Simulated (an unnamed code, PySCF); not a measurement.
AlF, SMILES [F][Al] (connectivity only; charge and spin as stated), neutral, multiplicity 1.

The structure is a stationary point at PBE0-D3(BJ)/def2-TZVPD.

Vertical ionisation energy (IE) and electron affinity (EA) in eV. Rows of orbital energies are one-electron estimates. Where ΔSCF, EOM or ADC give a negative EA the extra electron is unbound and the value depends on the basis.

```csv
level,IE,EA
"−ε(HOMO), −ε(LUMO), ωB97X/def2-TZVPD (PySCF)",9.36,-0.52
"−ε(HOMO), −ε(LUMO), M06-2X/def2-TZVPD (PySCF)",8.11,0.61
"−ε(HOMO), −ε(LUMO), PBE/def2-TZVPD (PySCF)",6.23,2.09
EOM-CCSD/aug-cc-pVDZ (PySCF),9.65,-0.25
ADC(3)/aug-cc-pVDZ (PySCF),9.54,-0.16
"ΔSCF, CAM-B3LYP/def2-TZVPD (unnamed code), final states of multiplicity 2 and 2",9.81,-0.44
"ΔSCF, PBE/def2-TZVPD (unnamed code), final states of multiplicity 2 and 2",9.62,-0.37
```

What vertical singlet–triplet gap does ΔSCF give with CAM-B3LYP/def2-TZVPD (unnamed code) and with PBE/def2-TZVPD (unnamed code)? (Estimate from the structure and the level; the computed values follow.)

3.38 and 3.20 eV (triplet above singlet where positive).

Beyond the first one, list the lowest photoelectron lines from ADC(3)/aug-cc-pVDZ in PySCF with their pole strengths (two spins summed). (Estimate from the structure and the level; the computed values follow.)

14.34 eV (0.06), 14.34 eV (0.06), 15.61 eV (1.70), 15.61 eV (1.70), 16.93 eV (1.00).
